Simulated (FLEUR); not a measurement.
**A self-consistent single point of Si (R-3m, 2 atoms in the cell) with FLEUR**

Method of the run: PBEsol, all-electron FLAPW (FLEUR), scalar-relativistic valence run with FLEUR.

This input was run:

Input of the input generator:

```
Si crystal
&input film=f /
0.0000000000 2.7073540000 2.7073540000
2.7073540000 0.0000000000 2.7073540000
2.7073540000 2.7073540000 0.0000000000
1.8897261246
1.0 1.0 1.0

2
14 0.0053310000 0.0053310000 0.0053310000
14 0.2500000000 0.2500000000 0.2500000000

&comp jspins=1 /
&exco xctyp='PBEs' /
&kpt div1=4 div2=4 div3=4 gamma=t /
&end /
```

```xml
<?xml version="1.0" encoding="UTF-8" standalone="no"?>
<fleurInput fleurInputVersion="0.39">
   <comment>
      Si crystal                                                                                          
   </comment>
   <calculationSetup>
      <cutoffs Kmax="4.0" Gmax="12.0" GmaxXC="12.0" numbands="0"/>
      <scfLoop itmax="80" minDistance="0.00001" maxIterBroyd="40" imix="Anderson" alpha="0.05" precondParam="0.0" spinf="2.0"/>
      <coreElectrons ctail="T" frcor="F" kcrel="0" coretail_lmax="0"/>
      <xcFunctional name="PBEs" relativisticCorrections="F"/>
      <magnetism jspins="1"/>
      <soc l_soc="F" theta="0.0" phi="0.0" spav="F"/>
      <expertModes spex="0" secvar="F"/>
      <geometryOptimization l_f="T" forcealpha="1.0" forcemix="BFGS" epsdisp="0.00001" epsforce="0.00001"/>
      <ldaU l_linMix="F" mixParam="0.05" spinf="1.0"/>
   </calculationSetup>
   <cell>
      <bzIntegration valenceElectrons="8.0" mode="hist" fermiSmearingEnergy="0.00036749">
         <kPointListSelection listName="default-1"/>
         <!-- k-points included here -->
         <xi:include xmlns:xi="http://www.w3.org/2001/XInclude" href="kpts.xml"> </xi:include>
      </bzIntegration>
      <!-- symmetry operations included here -->
      <xi:include xmlns:xi="http://www.w3.org/2001/XInclude" href="sym.xml"> </xi:include>
      <bulkLattice scale="1.0">
         <bravaisMatrix>
            <row-1>    0.0000000000000000     5.1161575823403078     5.1161575823403078</row-1>
            <row-2>    5.1161575823403078     0.0000000000000000     5.1161575823403078</row-2>
            <row-3>    5.1161575823403078     5.1161575823403078     0.0000000000000000</row-3>
         </bravaisMatrix>
      </bulkLattice>
   </cell>
   <atomSpecies>
      <species name="Silicon (Si)" element="Si" atomicNumber="14">
         <mtSphere radius="2.02" gridPoints="697" logIncrement="0.016"/>
         <atomicCutoffs lmax="8" lnonsphr="6"/>
         <electronConfig flipSpins="F">
            <coreConfig>(1s1/2) (2s1/2) (2p1/2) (2p3/2)</coreConfig>
            <valenceConfig>(3s1/2) (3p1/2) (3p3/2)</valenceConfig>
            <stateOccupation state="(3p1/2)" spinUp="0.3333333333333" spinDown="0.3333333333333"/>
            <stateOccupation state="(3p3/2)" spinUp="0.6666666666667" spinDown="0.6666666666667"/>
         </electronConfig>
         <energyParameters s="3" p="3" d="3" f="4"/>
      </species>
   </atomSpecies>
   <atomGroups>
      <atomGroup species="Silicon (Si)">
         <relPos label="                   1">-.1223345000 -.1223345000 -.1223345000</relPos>
         <relPos label="                   2">.1223345000 .1223345000 .1223345000</relPos>
         <force calculate="T" relaxXYZ="TTT"/>
      </atomGroup>
   </atomGroups>
   <output dos="F" band="F" slice="F">
      <checks vchk="F" cdinf="F"/>
      <bandDOS minEnergy="-.5*Htr" maxEnergy="0.5*Htr" sigma="0.015" storeEVData="T"/>
      <vacuumDOS vacdos="F" integ="F" star="F" nstars="0" locx1="0.0" locy1="0.0" locx2="0.0" locy2="0.0" nstm="0" tworkf="0.0"/>
      <unfoldingBand unfoldBand="F" supercellX="1" supercellY="1" supercellZ="1"/>
      <plotting iplot="0" polar="F">
         <plot TwoD="T" vec1="  1.0  0.0  0.0" vec2="  0.0  1.0  0.0" vec3="  0.0  0.0  1.0" zero="  0.0  0.0  0.0" file="plot"/>
      </plotting>
      <chargeDensitySlicing numkpt="0" minEigenval="0.0" maxEigenval="0.0" nnne="0" pallst="F"/>
      <specialOutput eonly="F"/>
      <magneticCircularDichroism mcd="F" energyLo="-10.0" energyUp="0.0"/>
   </output>
  <!-- We include the file relax.xml here to enable relaxations (see documentation) -->
  <xi:include xmlns:xi="http://www.w3.org/2001/XInclude" href="relax.xml"> <xi:fallback/> </xi:include>
</fleurInput>
```

Output (repeated stretches shortened):

```
      Welcome to FLEUR        (www.flapw.de)
      MaX-Release 8.1          (www.max-centre.eu)

 ========== k-point set info ==========
 Selected k-point list: default-1
 k-point list type: mesh
 4 x 4 x 4
 Number of k points: 13

 ------------Calculation Setup---------------------------
 Number of basis functions:          303
 Iteration:     1   Distance:       8.28907836 me/bohr^3
 Iteration:     2   Distance:       7.81842367 me/bohr^3
 Iteration:     3   Distance:       0.97398228 me/bohr^3
 Iteration:     4   Distance:       0.49666833 me/bohr^3
 Iteration:     5   Distance:       0.22947913 me/bohr^3
 Iteration:     6   Distance:       0.02782639 me/bohr^3
   [... 2 lines left out ...]
 Iteration:     9   Distance:       0.00202336 me/bohr^3
 Iteration:    10   Distance:       0.00008936 me/bohr^3
 Iteration:    11   Distance:       0.00001851 me/bohr^3
 Iteration:    12   Distance:       0.00001529 me/bohr^3
 Iteration:    13   Distance:       0.00000176 me/bohr^3
 Reset of history

 Run finished successfully
 Stop message:
   Structural relaxation: new displacements generated

[file out, last iteration]
             iter=     14
          p o t e n t i a l   g e n e r a t o r
[...]
          integral of pseudo charge density inside the slab=        0.000000   0.000000
     coulomb potential in the interstitial region:
          density-coulomb potential integrals
          total density-coulomb potenti     -843.0339126904
          density-effective potential integrals for spin  1
          total density-effective poten   -8.9609992748E+02
          charge density-energy density integrals
          total charge density-energy d   -4.0674951487E+01
 Updated energy parameters for spin:           1
  Atom    1 3s branch from -4.68 to  1.37 htr. ; e_l = -0.1579
  Atom    1 3p branch from -3.07 to  1.85 htr. ; e_l =  0.0161
  Atom    1 3d branch from -9.99 to  2.18 htr. ; e_l =  0.2034
  Atom    1 4f branch from -9.99 to  4.61 htr. ; e_l =  0.3695
[...]
 fermi energy and band-weighting factors:
at   0.00000   0.00000   0.00000   k-weight:    0.015625
    7 eigenvalues :
   -0.223065    0.210055    0.225466    0.225466    0.309085    0.309085    0.318375
   [... 2 blocks of this kind left out ...]

[...]
FERMIE:
          first approx. to ef    (T=0)  :   0.225466 htr   (energy of the highest occ. eigenvalue)
          number of occ. states  (T=0)  :         52
          first approx. to seigv (T=0)  :   0.263474 htr
          sum of weights of occ. states :   4.000000
          sum of semicore charge        :   0.000000 e
FERHIS:  Fermi-Energy by histogram:
          bandgap                     :   0.012466 htr
          charge neutrality (T=0)     :   0.000000    (zero if the highest occ. eigenvalue is "entirely" occupied)
          no eigenvalues within 8 tkb of ef reverts to the t=0 k method.
          number of occ. states       :        52
          sum of the valence weights  :    4.000000
          entropy         :   0.000000 *kb htr/K =   0.00000 htr/K
          sum of val. single particle energies:         0.2634741891 htr
 Direct bandgap for spin            1 :    8.3618941190940821E-002  Htr
 at k-point            1  with k-vector    0.0000000000000000        0.0000000000000000        0.0000000000000000
          valence density: spin= 1
[...]
     l-like charge
     atom     s        p        d        f        total
 -->  1    0.76046  1.00757  0.06484  0.00413    1.83794
          total charge for spin  1=    8.000000
          interst. charge =       4.324114
          mt charge=              1.837943
          total charge  =    8.000000
          z= 14.     r(1)=  0.294475E-04     dx= 0.016000     m.t.index= 697
               n    l     j    energy       weight
               1.   0.   0.5  -65.0533      2.0000
               2.   0.   0.5   -4.6805      2.0000
               2.   1.   0.5   -3.0893      2.0000
               2.   1.   1.5   -3.0657      4.0000
          atom type    1  (spin 1)
          kinetic energy=  0.284726487016E+03     sum of the eigenvalues= -0.157908944433E+03
          0.00338691  electrons lost from core.
          total charge for spin  1=   28.000000
          interst. charge =       4.330835
          mt charge=             11.834583
          total charge  =   28.000000
          zc=    28.000000     qfix=    1.000000
     t o t a l  e n e r g y
          sum of eigenvalues =              -315.5544146768
          density-coulomb potential int     -843.0339126904
          density-effective potential i     -896.0999274797
          charge density-ex.-corr.energ      -40.6749514870
          el.-nucl. inter. diff. m.t.        681.8171627140
          Madelung term for atom type:       -15.5488362198
 ---->    total energy=                     -579.0123939630 htr
 ---->    (input%tkb*entropy) TS=              0.0000000000 htr
 ---->    free energy=                      -579.0123939630 htr
      extrapolation for T->0
 ---->    total electron energy=            -579.0123939630 htr
 ***** TOTAL FORCES ON ATOMS *****
 TOTAL FORCE FOR ATOM TYPE=  1  X= -1.252   Y= -1.252   Z= -1.252
                       FX_TOT=-0.008601 FY_TOT=-0.008601 FZ_TOT=-0.008601
```

The run converged in 13 iterations. FLEUR gives forces in its relaxation mode, with a further iteration, so its stop message speaks of a relaxation.

The starting cell has typed, rounded lattice constants, without a prior relaxation at this level. Its lattice was rescaled by up to half a per cent. One atom was moved a little off its site on purpose. Values depend on the basis (sphere radii, cutoffs, local orbitals), which need not be converged.
